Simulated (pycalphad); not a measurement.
Source of the numbers: pycalphad with the COST 507 light-alloy database (1999); pressure 1 atm. The data set is of 1999 and partly superseded. Diffusion is slow at the low end, where real alloys seldom reach equilibrium.

## Zn-0.6312Mg (wt.%): equilibrium cooling sequence

```
T (K)       phases above        phases below
-----  -----------------  ------------------
682.9             liquid   hcp (Zn) + liquid
640.4  hcp (Zn) + liquid  hcp (Zn) + MG2ZN11
```

Changes were sought between steps of 10 K, so a narrower field can be missed.

Database names, with the compositions (at.%) that they take in these runs: MG2ZN11: Zn 85 Mg 15.
